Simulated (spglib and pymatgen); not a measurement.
Simulated powder pattern, Fe Kα, λ = 1.93735 Å (kinematic, ideal powder, no thermal factors, no anomalous dispersion; the 14 strongest lines at most, above 1 %, up to 2θ = 90°):

```csv
2θ (°),I/Imax (%)
21.64,100
29.99,32
32.96,29
35.10,16
35.13,36
36.45,100
36.52,26
38.50,30
39.22,31
44.11,31
46.34,24
48.04,18
49.47,30
69.24,16
```

Question: Which structure gives this pattern?
(A) Cd2H2SO6, C2/c (No. 15), a = 11.5697 Å, b = 7.7238 Å, c = 6.4711 Å, α = γ = 90.00°, β = 116.88°
(B) CuH2SO5, P-1 (No. 2), a = 5.0567 Å, b = 5.2451 Å, c = 7.8166 Å, α = 108.98°, β = 108.00°, γ = 90.42°
(C) NaH2(SO2)2, C2 (No. 5), a = 15.0866 Å, b = 6.4886 Å, c = 5.4721 Å, α = γ = 90.00°, β = 105.50°
(D) Mn2H2SO6, C2/c (No. 15), a = 11.0366 Å, b = 7.2813 Å, c = 5.8026 Å, α = γ = 90.00°, β = 114.15°

Answer: A, Cd2H2SO6, C2/c (No. 15), a = 11.5697 Å, b = 7.7238 Å, c = 6.4711 Å, α = γ = 90.00°, β = 116.88°

Other candidates: NaH2(SO2)2, DFT-relaxed, Materials Project mp-1190311; Mn2H2SO6, DFT-relaxed, Materials Project mp-24250; CuH2SO5, DFT-relaxed, Materials Project mp-24522.

Coordinates from mp-634113 of the Materials Project (computed, not measured). (spglib and pymatgen; tolerance 0.01 Å.)
